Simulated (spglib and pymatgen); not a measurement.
Space group P4/nmm, origin choice 1 (No. 129); a = b = 4.062 Å, c = 7.845 Å, α = β = γ = 90.00°

```csv
atom,site,symmetry,x,y,z
Ce,2c,4mm,0.0000,0.5000,0.3545
Ti,2a,-4m2,0.0000,0.0000,0.0000
Ge,2c,4mm,0.5000,0.0000,0.2309
```

Decompose the zone-centre vibrations into irreducible representations and say which are IR or Raman active.

Point group 4/mmm, 6 atoms in the primitive cell, 18 modes. Γ = 2A1g + B1g + 3Eg + 3A2u + 3Eu. Acoustic: A2u + Eu. IR active: 2A2u + 2Eu. Raman active: 2A1g + B1g + 3Eg. Silent: none. (Labels as in phonopy's character tables, standard setting.)

The structure is the DFT-relaxed one (GGA, GGA+U or r2SCAN) of Materials Project entry mp-19860. By spglib and pymatgen, symprec 0.01 Å.
